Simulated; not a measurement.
Input file for the program: R-BHLYP/def2-TZVPPD on CH2F2 (SMILES FCF). Files ending in .json are basis or fitting sets from the Basis Set Exchange.

Input for the program:
```yaml
crystal:
  periodic: [false, false, false]
  atoms:
    - {symbol: F, position_ang: [0.74963828, 1.21835786, 3.31667904]}
    - {symbol: C, position_ang: [0.34316488, 0.08497525, 3.95894824]}
    - {symbol: F, position_ang: [-1.00165924, -0.04553936, 3.78808255]}
    - {symbol: H, position_ang: [0.55228198, 0.19638070, 5.02391901]}
    - {symbol: H, position_ang: [0.83904614, -0.77037070, 3.49946562]}
basis:
  gaussian:
    orbitals: def2-TZVPPD.json
hamiltonian:
  xc: {name: BHLYP}
scf: {lower_state_search: off}
```

The log:

```
Functional definition: BHLYP
[...]
these checks for a lower state are left out or cut short: stability, starts, cluster_reference, orbital_swaps, neighbouring_geometries, increment
integrals: 0.04 GiB planned
785 factors; their error is unknown
mean field: 0.50 GiB planned
mean field evaluation 1: about -6502.2586 eV, gradient 2.9e1 eV
mean field evaluation 2: about -6502.3278 eV, gradient 3.0e1 eV
mean field evaluation 4: about -6503.3942 eV, gradient 7.4e-1 eV
mean field evaluation 8: about -6503.4263 eV, gradient 4.4e-1 eV
mean field evaluation 16: about -6503.4265 eV, gradient 1.7e-6 eV
mean field -6503.42652568 eV, -238.9965166379 hartree, gradient 1.8e-6 eV, S^2 0.000000; 0 other end points of the search recorded, 0 dependent functions left out
reference -6503.42667257 eV, -238.9965220361 hartree; 13, 13 occupied and 138, 138 virtual orbitals, 785 factors
Total energy: -6503.42667257 eV, -238.9965220361 hartree
Checks for a lower state left out: stability, starts, cluster_reference, orbital_swaps, neighbouring_geometries, increment
```

The calculation finished and met its thresholds.

Cost: around 1.5 core-seconds (rough).
